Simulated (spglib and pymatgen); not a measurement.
TmAlGa in P-6m2

Space group P-6m2 (No. 187); a = 4.4008 Å, b = 4.4008 Å, c = 3.4724 Å, α = 90.00°, β = 90.00°, γ = 120.00°

```
atom  site  symmetry       x       y       z
----  ----  --------  ------  ------  ------
Tm      1e      -6m2  0.6667  0.3333  0.0000
Al      1b      -6m2  0.0000  0.0000  0.5000
Ga      1d      -6m2  0.3333  0.6667  0.5000
```

Question: How many optical modes are there at Γ, of which symmetry, and which show in IR and Raman spectra?

Answer: Point group -6m2, 3 atoms in the primitive cell, 9 modes. Γ = 3E' + 3A2''. Acoustic: E' + A2''. IR active: 2E' + 2A2''. Raman active: 2E'. Silent: none. (Labels as in phonopy's character tables, standard setting.)

Coordinates from mp-1216531 of the Materials Project (computed, not measured). (spglib and pymatgen; tolerance 0.01 Å.)
